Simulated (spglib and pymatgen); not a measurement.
The cell below is in an arbitrary setting: basis, origin, orientation and order of atoms are not standard.

```cif
data_HfNaO6SbSr
_chemical_formula_sum 'Hf1 Na1 O6 Sb1 Sr1'
_space_group_name_H-M_alt 'P 1'
_space_group_IT_number 1
_cell_length_a 5.72888
_cell_length_b 5.72888
_cell_length_c 9.92270
_cell_angle_alpha 54.736
_cell_angle_beta 30.000
_cell_angle_gamma 60.000
loop_
_space_group_symop_operation_xyz
  'x, y, z'
loop_
_atom_site_label
_atom_site_type_symbol
_atom_site_fract_x
_atom_site_fract_y
_atom_site_fract_z
_atom_site_occupancy
Hf1 Hf 0.93307 0.06302 0.92920 1
Na1 Na 0.93307 0.31302 0.17920 1
O1 O 0.44135 0.80888 0.67506 1
O2 O 0.42479 0.31716 0.18334 1
O3 O 0.44135 0.31716 0.67506 1
O4 O 0.93307 0.31716 0.67506 1
O5 O 0.42479 0.80888 0.18334 1
O6 O 0.93307 0.80888 0.18334 1
Sb1 Sb 0.93307 0.56302 0.42920 1
Sr1 Sr 0.93307 0.81302 0.67920 1
```

### Question
Find the space group, the conventional cell and the occupied Wyckoff positions.

### Answer
Cubic, point group -43m, Pearson symbol cF40; the primitive cell holds 10 atoms. Sites, in one of the equivalent choices of origin:

Space group F-43m (No. 216); a = b = c = 8.1019 Å, α = β = γ = 90.00°

```
atom  site  symmetry       x       y       z
----  ----  --------  ------  ------  ------
Na      4c      -43m  0.2500  0.2500  0.2500
Sr      4d      -43m  0.7500  0.7500  0.7500
Hf      4a      -43m  0.0000  0.0000  0.0000
Sb      4b      -43m  0.5000  0.5000  0.5000
O      24f      2.mm  0.0000  0.0000  0.2541
```

Coordinates from mp-1518616 of the Materials Project (computed, not measured). (spglib and pymatgen; tolerance 0.01 Å.)
